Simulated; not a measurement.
Stretching the Al1–F2 bond in AlF (multiplicity 1 held). Energies count from the point at 1.672 Å.


Unrestricted levels (U-) break spin symmetry where that is lower. Full CI gives the lowest state of the spin. Curves can end on different states.

Frozen-core correlation.

Codes used: the program with Gaussian orbitals.

**Question.** What energy at R = 6.686 Å does U-MP2/6-31G give?

**Answer.** 135.2 kcal/mol

**Question.** Give the energy at R = 6.686 Å at the level FCI/6-31G.

**Answer.** 130.5 kcal/mol

**Question.** Estimate the energy at R = 6.686 Å that U-SCS-MP2/6-31G returns for this input.

**Answer.** 132.7 kcal/mol

Doubts at one or more of the structures used: a spin-contaminated determinant (U-MP2/6-31G, U-SCS-MP2/6-31G).
